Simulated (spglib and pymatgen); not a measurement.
```cif
data_Al4O12Rb12
_chemical_formula_sum 'Rb12 Al4 O12'
_space_group_name_H-M_alt 'C2/m'
_space_group_IT_number 12
_space_group_name_Hall '-C 2y'
_cell_length_a 7.25999
_cell_length_b 11.41744
_cell_length_c 6.79032
_cell_angle_alpha 90.000
_cell_angle_beta 104.328
_cell_angle_gamma 90.000
loop_
_atom_site_label
_atom_site_type_symbol
_atom_site_symmetry_multiplicity
_atom_site_Wyckoff_symbol
_atom_site_fract_x
_atom_site_fract_y
_atom_site_fract_z
_atom_site_occupancy
Rb1 Rb 4 i 0.13026 0.50000 0.34693 1
Rb2 Rb 4 h 0.50000 0.30169 0.50000 1
Rb3 Rb 4 g 0.00000 0.26780 0.00000 1
Al1 Al 4 i 0.15607 0.00000 0.14634 1
O1 O 8 j 0.27333 0.12646 0.26200 1
O2 O 4 i 0.09904 0.00000 0.86786 1
```

### Question
Treat the ions as point charges Rb +1, Al +3, O -2: what are the Madelung potentials and the lattice sum per formula unit?

### Answer
Ewald energy -133.13 eV per Rb3AlO3 (-12845 kJ/mol). Potentials: Rb (4i) -8.82 V, Rb (4h) -9.42 V, Rb (4g) -8.69 V, Al (4i) -35.96 V, O (8j) 20.81 V, O (4i) 24.10 V (zero of potential: the cell average). This is the point-charge term alone, without repulsion, polarisation or covalency.

The structure is the DFT-relaxed one (GGA, GGA+U or r2SCAN) of Materials Project entry mp-14951. Analysis: spglib and pymatgen, 0.01 Å.
